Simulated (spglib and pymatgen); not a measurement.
```
CELL_PARAMETERS angstrom
      4.64239     0.00000     0.00000
     -2.32120     4.02043     0.00000
      0.00000     0.00000    10.18876
ATOMIC_POSITIONS crystal
  Mg 0.00000 0.00000 0.75000
  Mg 0.00000 0.00000 0.25000
  Mg 0.66667 0.33333 0.93430
  Mg 0.33333 0.66667 0.06570
  Mg 0.33333 0.66667 0.43430
  Mg 0.66667 0.33333 0.56570
  Mn 0.00000 0.00000 0.00000
  Mn 0.00000 0.00000 0.50000
  H  0.83649 0.67299 0.40687
  H  0.16351 0.32701 0.59313
  H  0.16351 0.83649 0.90687
  H  0.83649 0.16351 0.09313
  H  0.32701 0.16351 0.40687
  H  0.67299 0.83649 0.59313
  H  0.16351 0.32701 0.90687
  H  0.83649 0.67299 0.09313
  H  0.83649 0.16351 0.40687
  H  0.16351 0.83649 0.59313
  H  0.67299 0.83649 0.90687
  H  0.32701 0.16351 0.09313
  H  0.66667 0.33333 0.75000
  H  0.33333 0.66667 0.25000
```

Task: Write the same structure as an XYZ file.

Result: 
```xyz
22
Lattice="4.6424 0.0000 0.0000 -2.3212 4.0204 0.0000 0.0000 0.0000 10.1888" Properties=species:S:1:pos:R:3 pbc="T T T"
Mg     0.0000     0.0000     7.6416
Mg     0.0000     0.0000     2.5472
Mg     2.3212     1.3401     9.5194
Mg     0.0000     2.6803     0.6694
Mg     0.0000     2.6803     4.4250
Mg     2.3212     1.3401     5.7638
Mn     0.0000     0.0000     0.0000
Mn     0.0000     0.0000     5.0944
H      2.3212     2.7057     4.1455
H      0.0000     1.3147     6.0433
H     -1.1826     3.3631     9.2399
H      3.5038     0.6574     0.9489
H      1.1386     0.6574     4.1455
H      1.1826     3.3631     6.0433
H      0.0000     1.3147     9.2399
H      2.3212     2.7057     0.9489
H      3.5038     0.6574     4.1455
H     -1.1826     3.3631     6.0433
H      1.1826     3.3631     9.2399
H      1.1386     0.6574     0.9489
H      2.3212     1.3401     7.6416
H      0.0000     2.6803     2.5472
```

Structure: Materials Project mp-643573, relaxed with DFT. By spglib and pymatgen, symprec 0.01 Å.
